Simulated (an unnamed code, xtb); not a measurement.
One start relaxed at several levels (xtb for GFN2-xTB, else the unnamed code in def2-TZVP; the unnamed code runs unrestricted): CAl3, start arrangement: centred triangle, atoms in the order Al-C-Al-Al.

```xyz
4

Al     0.0000     0.0000     0.0000
C     -0.1239     1.7277    -1.5858
Al    -1.8693    -0.5134     1.3256
Al     1.9932    -1.2142     0.2602
```
Charge 0, spin multiplicity 2.

Bonds are judged by distance (1.2 times the sum of covalent radii, 1.32 for bridging hydrogen, 1.5 where pieces are held stiffly; atoms across a flat four-ring of two O, N, S or halogen bridges, and doubly bridged s-block atoms, are not joined).

The multiplicity alone is fixed; the levels may sit in different spatial states.

```json
[
 {"level": "GFN2-xTB", "first stationary point": "minimum", "lowering from it (kcal/mol)": "0.0", "final structure": "planar, 4 bonds (2 Al with 2 neighbours, 1 Al with 3 neighbours, 1 C with 1 neighbour)", "point group": "C2v", "Al–C bonds (Å)": "1.850", "lowest mode (cm⁻¹)": "64", "rough cost (core-s, shared machine)": "-"},
 {"level": "PBE-D3(BJ)", "first stationary point": "flat minimum, with a mode at 59i cm⁻¹ along which no lower structure was found", "lowering from it (kcal/mol)": "0.0", "final structure": "planar, 3 bonds (3 Al with 1 neighbour, 1 C with 3 neighbours)", "point group": "C2v", "Al–C bonds (Å)": "1.851 to 1.937", "lowest mode (cm⁻¹)": "59i", "rough cost (core-s, shared machine)": "200"}
]
```

The multiplicity was held at 2; other spin states were not compared, and one may lie lower.
GFN2-xTB: Another start of this set ends 79.4 kcal/mol lower at this level (planar, 4 bonds (1 Al with 1 neighbour, 2 Al with 2 neighbours, 1 C with 3 neighbours); C2v).
GFN2-xTB: This xTB method has no spin polarisation; the multiplicity only sets the occupations.
PBE-D3(BJ): At the end point <S²> = 0.76.
